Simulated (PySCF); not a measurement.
Gas-phase reaction: 2 TaCl3NH + 3 H2 + 2 TaCl5 + 2 N → 4 TaCl4NH2

Energies from PySCF, thermal terms from the rigid-rotor harmonic-oscillator model, ideal gas at 1 bar. † marks an energy on the PBE0/def2-TZVP geometry and frequencies. MP2 freezes the core. Open shells (unrestricted): N (multiplicity 4); the rest are closed-shell singlets. B3LYP is the form with VWN-RPA correlation. Ta: scalar-relativistic def2 core potential, no spin-orbit coupling. TaCl3NH, TaCl4NH2: computed as isolated molecules; such fragments, hydroxides, amides, oligomers or adducts are transient or little studied in the gas. MP2 isn't extrapolated to the basis-set limit; its ΔH°(298 K) is -1106.2 kJ in def2-SVP and -1190.8 kJ in def2-TZVPP. The harmonic model lacks anharmonicity and excited electronic states, which grow with temperature; levels with a mode under 35 cm⁻¹ are left out. Soft modes under 120 cm⁻¹ make the harmonic entropy rough for TaCl3NH, TaCl5, TaCl4NH2.

ΔH° and ΔS° at 298 K: B3LYP/def2-TZVP† -1208 kJ, -600 J/K; HF/def2-TZVP† -730 kJ, -600 J/K; M06-2X/def2-TZVP† -1258 kJ, -600 J/K; MP2/def2-TZVPP† -1191 kJ, -600 J/K.

Problem. With the heat capacities included, give log10 K (1 bar) at 500, 1200, 1400, 2000, 2500 K from B3LYP/def2-TZVP†, HF/def2-TZVP†, M06-2X/def2-TZVP†, MP2/def2-TZVPP†.

Solution. 
```json
[
 {"T (K)": "500", "B3LYP/def2-TZVP†": "94.6", "HF/def2-TZVP†": "44.7", "M06-2X/def2-TZVP†": "99.9", "MP2/def2-TZVPP†": "92.8"},
 {"T (K)": "1200", "B3LYP/def2-TZVP†": "20.6", "HF/def2-TZVP†": "-0.2", "M06-2X/def2-TZVP†": "22.8", "MP2/def2-TZVPP†": "19.8"},
 {"T (K)": "1400", "B3LYP/def2-TZVP†": "13.1", "HF/def2-TZVP†": "-4.8", "M06-2X/def2-TZVP†": "14.9", "MP2/def2-TZVPP†": "12.4"},
 {"T (K)": "2000", "B3LYP/def2-TZVP†": "-0.4", "HF/def2-TZVP†": "-12.8", "M06-2X/def2-TZVP†": "0.9", "MP2/def2-TZVPP†": "-0.8"},
 {"T (K)": "2500", "B3LYP/def2-TZVP†": "-6.5", "HF/def2-TZVP†": "-16.5", "M06-2X/def2-TZVP†": "-5.5", "MP2/def2-TZVPP†": "-6.9"}
]
```
